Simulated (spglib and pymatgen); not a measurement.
NdGeAu: a form to analyse

A powder of NdGeAu is hexagonal.

Simulated powder pattern, Cu Kα, λ = 1.54184 Å (kinematic, ideal powder, no thermal factors, no anomalous dispersion; the 18 strongest lines at most, above 1 %, up to 2θ = 90°):

| 2θ (°) | I/Imax (%) |
|---|---|
| 22.48 | 8.0 |
| 25.69 | 28 |
| 32.42 | 100 |
| 40.50 | 63 |
| 41.49 | 13 |
| 45.90 | 12 |
| 46.81 | 7.2 |
| 48.58 | 5.4 |
| 52.81 | 25 |
| 59.37 | 4.7 |
| 62.85 | 29 |
| 63.58 | 6.1 |
| 65.04 | 4.6 |
| 68.60 | 23 |
| 73.67 | 11 |
| 74.34 | 4.9 |
| 76.35 | 6.5 |
| 87.62 | 7.2 |

Problem. What lattice and cell parameters give these lines?

Solution. Centring P, a = b = 4.4546 Å, c = 7.9085 Å, α = β = 90.00°, γ = 120.00°. Lines: 22.48° (0002), 25.69° (1 0 -1 1), 32.42° (1 0 -1 2), 40.50° (1 1 -2 0), 41.49° (1 0 -1 3), 45.90° (0004), 46.81° (1 1 -2 2), 48.58° (2 0 -2 1), 52.81° (2 0 -2 2), 59.37° (2 0 -2 3), 62.85° (1 1 -2 4), 63.58° (1 0 -1 5), 65.04° (2 1 -3 1), 68.60° (2 1 -3 2), 73.67° (3 0 -3 0), 74.34° (2 1 -3 3), 76.35° (1 0 -1 6), 87.62° (2 2 -4 0). The structure behind the pattern has space group P6₃mc (No. 186); the lines alone need not fix it.

Structure: Materials Project mp-1018826, relaxed with DFT. Worked out with spglib and pymatgen to 0.01 Å.
